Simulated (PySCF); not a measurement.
Gas-phase reaction: GeCl4 + 3 GeH4 ⇌ 4 GeHCl + 4 H2

Energies from PySCF, thermal terms from the rigid-rotor harmonic-oscillator model, ideal gas at 1 bar. † marks an energy on the PBE0/def2-TZVP geometry and frequencies; other levels use their own. MP2 and CCSD(T) freeze the core. All species are closed-shell singlets. Ge: all electrons, no relativistic terms. GeHCl: computed as isolated molecules; such fragments, hydroxides, amides, oligomers or adducts are transient or little studied in the gas. MP2 isn't extrapolated to the basis-set limit. CCSD(T) isn't extrapolated to the basis-set limit.

PBE/def2-TZVP† gives ΔH°(298 K) = 418 kJ.

Task: What do MP2/def2-SVP†, CCSD(T)/def2-TZVPP†, PBE/def2-SVP give?

Result: MP2/def2-SVP†: 588 kJ; CCSD(T)/def2-TZVPP†: 520 kJ; PBE/def2-SVP: 467 kJ. For scale, ΔH°(298 K) is 418 kJ at this level, 456 kJ at ωB97M-V/def2-TZVP†, and runs from 88 to 588 kJ over the 20 levels computed.
